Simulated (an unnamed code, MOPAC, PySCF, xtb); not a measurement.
Pair of molecules: AsH3 (SMILES [AsH3]) (first 4 atoms) with CH3NO (SMILES NC=O); geometry from B3LYP-D3(BJ)/def2-TZVP.
(charge 0, multiplicity 1):
| atom | x (Å) | y (Å) | z (Å) |
|---|---|---|---|
| As | -0.0239 | -0.1165 | 0.0247 |
| H | -0.0319 | 1.4013 | 0.0242 |
| H | -0.1370 | -0.2069 | -1.4965 |
| H | 1.4915 | -0.2007 | 0.0059 |
| N | -0.6242 | -0.7353 | 3.5580 |
| C | 0.3404 | 0.1795 | 3.8045 |
| O | 0.9613 | 0.7821 | 2.9543 |
| H | -0.8657 | -0.9506 | 2.6011 |
| H | -1.1027 | -1.1993 | 4.3093 |
| H | 0.5176 | 0.3329 | 4.8845 |

Interaction energies are E(AB) − E(A) − E(B) at the monomers' geometry in the complex; basis-set methods are counterpoise corrected.

The state reached by PM6 isn't checked.

Run with the unnamed code (Gaussian orbitals); MOPAC for PM6 (differences of heats of formation); PySCF for the dispersion terms; xtb for the GFN methods. Each number belongs to the level named beside it.

One of these levels gives -331.6 meV for the interaction energy. Which one is it?
(A) PM6
(B) PBE-D3(BJ)/def2-TZVPPD
(C) PBE/def2-TZVPPD
(D) GFN2-xTB

D, GFN2-xTB. The others give 71.9 (PM6), -107.2 (PBE/def2-TZVPPD), -165.5 (PBE-D3(BJ)/def2-TZVPPD)

The unnamed code is a first-principles code.
